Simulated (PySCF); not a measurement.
FH5O2Si2, SMILES [SiH3]O[Si@@H](O)F. Atoms are numbered in the order given.

```xyz
10

O      1.8171    -0.1417    -1.3904
Si     0.2884    -0.4700    -0.8908
F      0.2681    -1.8097     0.0279
O     -0.3031     0.7371     0.0523
Si    -1.1607     1.0764     1.4425
H      2.4561     0.1739    -0.7402
H     -0.5301    -0.7018    -2.0873
H     -2.3894     0.2363     1.5108
H     -1.5362     2.5143     1.4074
H     -0.3141     0.8109     2.6393
```

Geometry: B3LYP-D3(BJ)/def2-SVP. The structure was generated by enumeration; whether it is a known compound was not checked. Other conformers were not sampled.

Computed with PBE0/def2-TZVP (PySCF).

ESP charges are fitted to the potential on shells at 1.4 to 2.0 van der Waals radii. Atomic charges (e):

```csv
atom,IAO,meta-Löwdin,ESP fit,Mulliken
O1,-0.79,-0.74,-0.69,-0.52
Si2,1.56,1.43,0.87,[?]
F3,-0.55,-0.51,-0.31,[?]
O4,-0.89,-0.84,-0.42,[?]
Si5,0.88,0.75,0.33,0.30
H6,0.38,0.36,0.45,0.33
H7,-0.17,-0.12,-0.08,-0.03
H8,-0.14,-0.11,-0.06,[?]
H9,-0.13,-0.10,-0.05,[?]
H10,-0.14,-0.11,-0.05,[?]
```

Task: What belongs in the gaps? (Estimate from the structure and the level; the computed values follow.)

Result: 
- Si2, Mulliken: 0.71
- F3, Mulliken: -0.32
- O4, Mulliken: -0.39
- H8, Mulliken: -0.02
- H9, Mulliken: -0.02
- H10, Mulliken: -0.03

Computed Mayer and Wiberg (Löwdin basis) orders of the bonds:
```
bond     Mayer  Wiberg
-------  -----  ------
O1–Si2    1.26    1.72
Si2–F3    1.09    1.67
Si2–O4    1.16    1.59
O4–Si5    1.11    1.55
O1–H6     0.87    1.01
Si2–H7    0.96    0.92
Si5–H8    0.95    0.97
Si5–H9    0.95    0.97
Si5–H10   0.95    0.97
```
